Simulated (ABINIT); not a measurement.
ABINIT 10.0.3, DFT, PBE, plane waves, JTH v2.0 PBE PAW: LaH3, atoms displaced (from the phase in space group 225, mp-1018144), 4 atoms. Basis and mesh were picked for this test and aren't claimed converged.

| Quantity | Result |
|---|---|
| cell | 3.94, 3.94, 3.94 Å; 60, 60, 60° |
| distance to the nearest atom | 2.35 to 2.39 Å |
| task | scf |
| ecut | 25 Ha |
| pawecutdg | 50 Ha |
| nband | 16 |
| k mesh (ngkpt) | 4×4×4 |
| shiftk | 0×0×0 |
| nstep | 100 |
| tolvrs | 1e-09 |
| occopt | 7 |
| tsmear | 0.002 Ha |
| prtwf | 0 |
| prtden | 0 |
| paral_kgb | 1 |
| ranks over k-points and spins (np_spkpt) | 2 |
| ranks over bands (npband) | 1 |
| ranks over FFT planes (npfft) | 1 |
| bands a rank in one block (bandpp) | 16 |
| wfoptalg | 114 |
| nline | 4 (default) |
| kptopt | 1 (default) |
| k-points after symmetry | 36 |
| bands | 16 |
| symmetry operations | 1 |

Settings of this run: diemac = 12, iscf = 17, diemix = 0.2, dielng = 1.07748, npulayit = 7, iprcel = 0; 2 ranks.

```
iteration  deltaE (Ha)     residm      nres2
---------  -----------  ---------  ---------
1           -3.386E+01  1.320E-04  1.321E+01
2            1.109E-02  7.347E-06  7.736E+00
3            1.481E-02  3.465E-06  2.640E-01
4           -3.991E-04  5.602E-06  3.261E-01
5            3.587E-04  5.491E-06  7.809E-02
6            1.716E-04  1.704E-06  5.275E-03
7            8.269E-06  1.173E-06  1.338E-04
8           -4.908E-08  1.494E-06  8.776E-05
9            9.970E-08  3.719E-06  7.071E-06
10          -1.579E-08  2.522E-06  9.418E-07
11          -1.367E-08  1.850E-06  2.454E-07
12          -9.225E-09  1.712E-06  1.294E-07
13          -5.853E-09  9.314E-07  7.985E-08
14          -3.748E-09  7.186E-07  5.087E-08
15          -2.398E-09  6.673E-07  3.282E-08
16          -1.537E-09  4.965E-07  2.109E-08
17          -9.824E-10  6.515E-07  1.354E-08
18          -6.294E-10  2.801E-07  8.752E-09
19          -4.030E-10  7.330E-07  5.598E-09
20          -2.557E-10  5.214E-07  3.562E-09
21          -1.649E-10  2.628E-07  2.309E-09
22          -1.068E-10  2.237E-07  1.489E-09
23          -6.707E-11  2.475E-07  9.678E-10
```

It converged after 23 SCF iterations.

Q: The cycle is slow. Which setting should be changed?

A: This is not unique; one that fits is diemix = 0.7 (default) (8 SCF iterations) or diemix = 0.4 (11 SCF iterations), all else kept. The first change moves the result by: energy under 0.001 meV/atom, forces (largest component) 0.0034 meV/Å, pressure under 0.001 GPa. Counts are of single runs.
